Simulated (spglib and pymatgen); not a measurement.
Simulated powder pattern, Cu Kα, λ = 1.54184 Å (kinematic, ideal powder, no thermal factors, no anomalous dispersion; the 14 strongest lines at most, above 1 %, up to 2θ = 90°):

```
2θ (°)  I/Imax (%)
------  ----------
18.13          1.2
31.67           18
34.54           22
36.20          100
47.56           19
56.41           20
62.97           19
66.16          2.3
67.86           19
68.89           15
72.84          3.1
76.82          4.2
81.60          2.6
89.56          7.7
```

Question: To which candidate does the pattern belong?
(A) ZrO2, P4₂/nmc, origin choice 1 (No. 137), a = b = 3.6002 Å, c = 5.2252 Å, α = β = γ = 90.00°
(B) ZrN, Fm-3m (No. 225), a = b = c = 4.5885 Å, α = β = γ = 90.00°
(C) ZrGe, Pnma (No. 62), a = 7.0961 Å, b = 3.9151 Å, c = 5.4127 Å, α = β = γ = 90.00°
(D) Zr3O, P6₃22 (No. 182), a = b = 5.6500 Å, c = 5.1939 Å, α = β = 90.00°, γ = 120.00°

Answer: D, Zr3O, P6₃22 (No. 182), a = b = 5.6500 Å, c = 5.1939 Å, α = β = 90.00°, γ = 120.00°

Other candidates: ZrO2, DFT-relaxed, Materials Project mp-2574; ZrGe, DFT-relaxed, Materials Project mp-1025513; ZrN, DFT-relaxed, Materials Project mp-1352.

Coordinates from mp-1017 of the Materials Project (computed, not measured). (spglib and pymatgen; tolerance 0.01 Å.)
